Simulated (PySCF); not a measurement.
Gas-phase reaction: Ti(OH)4 + 3 O + 3 HCl → TiCl3OH + 3 H2O2

Energies from PySCF, thermal terms from the rigid-rotor harmonic-oscillator model, ideal gas at 1 bar. † marks an energy on the PBE0/def2-TZVP geometry and frequencies; other levels use their own. 6-31G* has spherical d functions here. Open shells (unrestricted): O (multiplicity 3); the rest are closed-shell singlets. Spin-orbit splitting is ignored; it lowers the true energy and changes the entropy of O. Ti(OH)4, TiCl3OH: computed as isolated molecules; such fragments, hydroxides, amides, oligomers or adducts are transient or little studied in the gas. Warning, point group unlike the PBE0 one: TiCl3OH (HF/6-31G*).

r2SCAN/def2-TZVP† gives ΔH°(298 K) = -516 kJ.

What do PBE/def2-SVP, HF/6-31G*, M06-2X/def2-TZVP† give?

PBE/def2-SVP: -654 kJ; HF/6-31G*: 285 kJ; M06-2X/def2-TZVP†: -491 kJ. For scale, ΔH°(298 K) is -516 kJ at this level, -498 kJ at ωB97M-V/def2-TZVP†, and runs from -1815 to 285 kJ over the 19 levels computed.
